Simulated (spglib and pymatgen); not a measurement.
**Cs2Ni(PS3)2: a form to analyse**

Space group P2₁/c (No. 14); a = 5.9456 Å, b = 12.9380 Å, c = 9.5694 Å, α = 90.00°, β = 124.80°, γ = 90.00°

| atom | site | symmetry | x | y | z |
|---|---|---|---|---|---|
| Cs | 4e | 1 | 0.2959 | 0.3281 | 0.0310 |
| Ni | 2a | -1 | 0.0000 | 0.0000 | 0.0000 |
| P | 4e | 1 | 0.6666 | 0.0380 | 0.1187 |
| S | 4e | 1 | 0.4717 | 0.0733 | 0.2299 |
| S | 4e | 1 | 0.0246 | 0.4328 | 0.2682 |
| S | 4e | 1 | 0.7961 | 0.1544 | 0.0382 |

**Question.** List the spots of the zero-order Laue zone for the beam along [111].

**Answer.** one of each Friedel pair, out to 0.55 1/Å (kinematic intensities, thin crystal, no double diffraction; above 0.5 % of the strongest):

| hkl | g (1/Å) | d (Å) | I (%) |
|---|---|---|---|
| 0 1 -1 | 0.149 | 6.716 | 8.4 |
| 1 -1 0 | 0.219 | 4.568 | 10 |
| 1 1 -2 | 0.231 | 4.335 | 15 |
| 0 2 -2 | 0.298 | 3.358 | 26 |
| 1 -2 1 | 0.334 | 2.991 | 100 |
| 2 0 -2 | 0.337 | 2.967 | 75 |
| 1 2 -3 | 0.350 | 2.859 | 68 |
| 2 -1 -1 | 0.361 | 2.768 | 3.6 |
| 2 1 -3 | 0.376 | 2.663 | 17 |
| 2 -2 0 | 0.438 | 2.284 | 25 |
| 0 3 -3 | 0.447 | 2.239 | 4.4 |
| 2 2 -4 | 0.461 | 2.168 | 47 |
| 1 -3 2 | 0.469 | 2.132 | 6.1 |
| 3 -1 -2 | 0.519 | 1.925 | 5.3 |
| 3 1 -4 | 0.534 | 1.871 | 3.5 |
| 2 -3 1 | 0.545 | 1.834 | 1.4 |

Structure: Materials Project mp-553980, relaxed with DFT. (spglib and pymatgen; tolerance 0.01 Å.)
